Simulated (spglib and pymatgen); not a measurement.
# Cu(PO3)2 structure problem

An unreduced description of a crystal follows.

```xyz
36
Lattice="4.5513 8.0537 -8.3509 1.7908 -4.0269 8.3509 0.0000 -8.0537 0.0000" Properties=species:S:1:pos:R:3 pbc="T T T"
Cu     2.1623    -8.8148     4.0420
Cu     2.4048    -3.2118    -2.2212
Cu     4.6804     0.8150    -6.3966
Cu     4.4380    -1.6357    -0.1334
O      4.2244     1.8177    -2.6763
O      4.6875    -3.0693    -1.4571
O      2.3299    -2.1028     2.6850
O      0.4809    -0.6298     0.7409
O      4.6516    -6.2360     2.4094
O      1.9128    -7.3812     5.3656
O      4.1884    -3.0693     1.1902
O      2.4119    -7.3812     2.7184
O      2.7957     3.5710    -3.6692
O      4.2895    -0.4558    -4.9486
O      4.6055    -0.2940    -1.4905
O      2.0529    -4.6567    -1.0078
O      5.8494     1.7694    -0.8241
O      1.9487    -4.2145     1.4991
O      3.5737    -4.1662     3.3514
O      4.2704    -0.2940     1.2236
O      2.3759    -4.2145     6.5848
O      5.3022     3.8875    -3.6183
O      0.5200    -5.9678     0.5062
O      1.9948    -2.1028     5.3990
O      2.7566    -1.7670    -3.4345
O      2.0138    -1.9409    -0.7731
O      3.0265    -6.2843     0.5572
O      4.3286     2.2599    -5.1832
P      2.9843    -1.1605    -4.7531
P      1.8252    -5.2631     0.3108
P      4.1008     2.8663    -3.8646
P      0.7087    -1.2362    -0.5777
P      1.2771    -3.2674     5.9385
P      5.3232     0.8706    -2.0299
P      3.0475    -3.2674     2.1455
P      3.5528     0.8706     1.7630
```

### Question
What is the symmetry of this crystal? Give space group, standard cell and sites.

### Answer
Monoclinic, point group 2/m, Pearson symbol mS72; the primitive cell holds 36 atoms. Sites, in one of the equivalent choices of origin:

Space group C2/c (No. 15); a = 12.684 Å, b = 8.054 Å, c = 9.511 Å, α = γ = 90.00°, β = 118.59°

| atom | site | symmetry | x | y | z |
|---|---|---|---|---|---|
| Cu | 4e | 2 | 0.0000 | 0.4457 | 0.2500 |
| Cu | 4d | -1 | 0.2500 | 0.2500 | 0.5000 |
| P | 8f | 1 | 0.4883 | 0.2569 | 0.0229 |
| P | 8f | 1 | 0.1869 | 0.0047 | 0.6968 |
| O | 8f | 1 | 0.2186 | 0.4078 | 0.3266 |
| O | 8f | 1 | 0.0372 | 0.2677 | 0.4085 |
| O | 8f | 1 | 0.0816 | 0.1315 | 0.6673 |
| O | 8f | 1 | 0.4549 | 0.1123 | 0.0875 |
| O | 8f | 1 | 0.1261 | 0.1255 | 0.0545 |
| O | 8f | 1 | 0.2256 | 0.0706 | 0.3547 |

Coordinates from mp-17224 of the Materials Project (computed, not measured). (spglib and pymatgen; tolerance 0.01 Å.)
